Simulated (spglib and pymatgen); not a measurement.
## LiV(OF)2: one structure

An unreduced description of a crystal follows.

```yaml
crystal:
  lattice:
    - [3.95698, 0.00000, 6.38304]
    - [2.29532, 0.00000, -6.38304]
    - [6.25230, 3.52309, 0.00000]
  atoms:
    - { symbol: F, position: [0.57050, 0.11904, 0.93410] }
    - { symbol: F, position: [0.03215, 0.44578, 0.93134] }
    - { symbol: F, position: [0.29246, 0.06868, 0.43410] }
    - { symbol: F, position: [0.83633, 0.74746, 0.43134] }
    - { symbol: Li, position: [0.34444, 0.80492, 0.42134] }
    - { symbol: Li, position: [0.54404, 0.40832, 0.92134] }
    - { symbol: O, position: [0.40032, 0.53862, 0.42186] }
    - { symbol: O, position: [0.78340, 0.29777, 0.42749] }
    - { symbol: O, position: [0.09278, 0.90317, 0.92749] }
    - { symbol: O, position: [0.48712, 0.67358, 0.92186] }
    - { symbol: V, position: [0.55041, 0.44111, 0.42176] }
    - { symbol: V, position: [0.33723, 0.77129, 0.92176] }
```

Q: Reduce this cell to its standard setting and name the space group.

A: Monoclinic, point group 2, Pearson symbol mP12; the primitive cell holds 12 atoms. Sites, in one of the equivalent choices of origin:

Space group P2₁ (No. 4); a = 6.2523 Å, b = 3.5231 Å, c = 6.7832 Å, α = γ = 90.00°, β = 109.78°

| atom | site | symmetry | x | y | z |
|---|---|---|---|---|---|
| Li | 2a | 1 | 0.6502 | 0.2549 | 0.2019 |
| V | 2a | 1 | 0.1434 | 0.7553 | 0.2283 |
| O | 2a | 1 | 0.0953 | 0.2610 | 0.1480 |
| O | 2a | 1 | 0.7066 | 0.2554 | 0.5241 |
| F | 2a | 1 | 0.1521 | 0.2649 | 0.7512 |
| F | 2a | 1 | 0.3890 | 0.7676 | 0.1138 |

Structure: Materials Project mp-772395, relaxed with DFT. Analysis: spglib and pymatgen, 0.01 Å.
